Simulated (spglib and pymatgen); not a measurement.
```cif
data_BaCuFeO5Y
_chemical_formula_sum 'Ba1 Y1 Fe1 Cu1 O5'
_space_group_name_H-M_alt 'P4mm'
_space_group_IT_number 99
_space_group_name_Hall 'P 4 -2'
_cell_length_a 3.89947
_cell_length_b 3.89947
_cell_length_c 7.94520
_cell_angle_alpha 90.000
_cell_angle_beta 90.000
_cell_angle_gamma 90.000
loop_
_atom_site_label
_atom_site_type_symbol
_atom_site_symmetry_multiplicity
_atom_site_Wyckoff_symbol
_atom_site_fract_x
_atom_site_fract_y
_atom_site_fract_z
_atom_site_occupancy
Ba1 Ba 1 b 0.50000 0.50000 0.99776 1
Y1 Y 1 b 0.50000 0.50000 0.46400 1
Fe1 Fe 1 a 0.00000 0.00000 0.70534 1
Cu1 Cu 1 a 0.00000 0.00000 0.25515 1
O1 O 2 c 0.00000 0.50000 0.63617 1
O2 O 2 c 0.00000 0.50000 0.27651 1
O3 O 1 a 0.00000 0.00000 0.94030 1
```

Question: With the formal charges Ba +2, Y +3, Fe +3, Cu +2, O -2, give the electrostatic site potentials and the Ewald energy per formula unit.

Answer: Ewald energy -250.21 eV per BaYFeCuO5 (-24142 kJ/mol). Potentials: Ba (1b) -18.72 V, Y (1b) -29.31 V, Fe (1a) -33.47 V, Cu (1a) -26.91 V, O (2c at 0.000, 0.500, 0.636) 24.37 V, O (2c at 0.000, 0.500, 0.277) 20.46 V, O (1a) 20.77 V (zero of potential: the cell average). This is the point-charge term alone, without repulsion, polarisation or covalency.

Structure: Materials Project mp-505589, relaxed with DFT. (spglib and pymatgen; tolerance 0.01 Å.)
